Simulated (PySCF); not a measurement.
Gas-phase reaction: 2 GeH4 + GeHCl3 = 3 GeH3Cl

Energies from PySCF, thermal terms from the rigid-rotor harmonic-oscillator model, ideal gas at 1 bar. † marks an energy on the PBE0/def2-TZVP geometry and frequencies. MP2 freezes the core. All species are closed-shell singlets. Ge: all electrons, no relativistic terms. MP2 isn't extrapolated to the basis-set limit.

PBE0/def2-SVP† gives ΔH°(298 K) = 11 kJ.

Task: What do PBE0/def2-QZVP†, MP2/def2-TZVPP†, BLYP/def2-TZVP† give?

Result: PBE0/def2-QZVP†: 4 kJ; MP2/def2-TZVPP†: 10 kJ; BLYP/def2-TZVP†: 5 kJ. For scale, ΔH°(298 K) is 11 kJ at this level, 7 kJ at ωB97M-V/def2-TZVP†, and runs from -23 to 18 kJ over the 20 levels computed.
